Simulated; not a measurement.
The gradient vanishes at this geometry of Zn(acac)2.

```xyz
29

Zn     0.0010     0.0013    -0.0006
C      1.7897     0.8236     3.7744
C      0.8042     0.8267     2.6209
C     -0.3863     1.5830     2.7583
C     -1.4223     1.7130     1.8002
C     -2.6176     2.5800     2.1487
O     -1.4521     1.1611     0.6425
O      1.1406     0.1294     1.5980
H      2.1377     1.8533     3.9967
H      1.3127     0.4362     4.6980
H      2.6592     0.1913     3.5193
H     -0.5196     2.1257     3.7060
H     -3.3419     2.5678     1.3145
H     -3.1132     2.2154     3.0716
H     -2.3002     3.6253     2.3425
C     -0.7412    -3.6972    -1.9747
C     -0.2747    -2.2776    -1.7122
C      0.3846    -1.5844    -2.7578
C      0.8921    -0.2622    -2.7089
C      1.5686     0.2931    -3.9482
O      0.8367     0.5298    -1.7013
O     -0.5222    -1.8167    -0.5409
H      0.1158    -4.3490    -2.2423
H     -1.2374    -4.0986    -1.0728
H     -1.4498    -3.7270    -2.8276
H      0.5161    -2.1289    -3.7047
H      1.9047     1.3280    -3.7564
H      2.4420    -0.3296    -4.2312
H      0.8727     0.2872    -4.8121
```
Charge 0, spin multiplicity 1.

Question: A frequency calculation with PBE/def2-SVP, restricted follows. What does it show?

Answer: Saddle of order 4, 95i, 94i, 89i, 89i cm⁻¹. Vibrational wavenumbers (cm⁻¹): 95i, 94i, 89i, 89i, 34, 34, 36, 131, 131, 135, 152, 157, 157, 157, 235, 246, 275, 276, 276, 386, 386, 433, 456, 547, 548, 577, 577, 638, 638, 676, 681, 783, 783, 907, 907, 912, 912, 984, 984, 988, 988, 994, 994, 995, 996, 1173, 1173, 1258, 1259, 1309, 1309, 1328, 1328, 1381, 1381, 1382, 1383, 1396, 1396, 1397 (the lowest ones). The lowest imaginary mode moves mainly H28, H23, H29, H25, H27. Stepping along it and relaxing lowers the energy by 2.02 kcal/mol: the bonds are kept (that point against this one: another conformation, H–C–C–O torsions 58° against 0/1/120°), and the point group is then D2d (minimum).
